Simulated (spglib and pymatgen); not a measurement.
## YbAsO$_{4}$: one structure

```
YbAsO4
1.0
   -3.61088     3.61088     3.21217
    3.61088    -3.61088     3.21217
    3.61088     3.61088    -3.21217
Yb As O
2 2 8
Direct
  0.25000   0.75000   0.50000
  0.50000   0.50000   0.00000
  0.00000   0.00000   0.00000
  0.75000   0.25000   0.50000
  0.58123   0.26566   0.68443
  0.01566   0.83123   0.18443
  0.58123   0.89680   0.31557
  0.64680   0.83123   0.81557
  0.16877   0.35320   0.18443
  0.73434   0.41877   0.31557
  0.16877   0.98434   0.81557
  0.10320   0.41877   0.68443
```

**Question.** Compute the reciprocal basis b1, b2, b3 (a_i·b_j = 2π δ_ij).

**Answer.** rows in 1/Å:
```
0.0000  0.8700  0.9780
0.8700  0.0000  0.9780
0.8700  0.8700  0.0000
```

Zone volume 1.481 Å⁻³.

**Question.** How many irreducible k-points remain of a Γ-centred 8×8×8 mesh, with time reversal?

**Answer.** 59 of 512.

Coordinates from mp-12387 of the Materials Project (computed, not measured). (spglib and pymatgen; tolerance 0.01 Å.)
